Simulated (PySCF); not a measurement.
Gas-phase reaction: HCN + 2 CH4 + 2 N ⇌ 3 CH2NH

Energies from PySCF, thermal terms from the rigid-rotor harmonic-oscillator model, ideal gas at 1 bar. † marks an energy on the PBE0/def2-TZVP geometry and frequencies; other levels use their own. Open shells (unrestricted): N (multiplicity 4); the rest are closed-shell singlets. CH2NH: computed as isolated molecules; such fragments, hydroxides, amides, oligomers or adducts are transient or little studied in the gas.

ωB97M-V/def2-TZVP† gives ΔH°(298 K) = -675 kJ.

**Question.** What do ωB97X-V/def2-TZVP†, PBE0/def2-TZVP, PBE0/def2-SVP† give?

**Answer.** ωB97X-V/def2-TZVP†: -678 kJ; PBE0/def2-TZVP: -680 kJ; PBE0/def2-SVP†: -685 kJ. For scale, ΔH°(298 K) is -675 kJ at this level, -678 kJ at ωB97X-V/def2-TZVP†, and runs from -1406 to -97 kJ over the 20 levels computed.
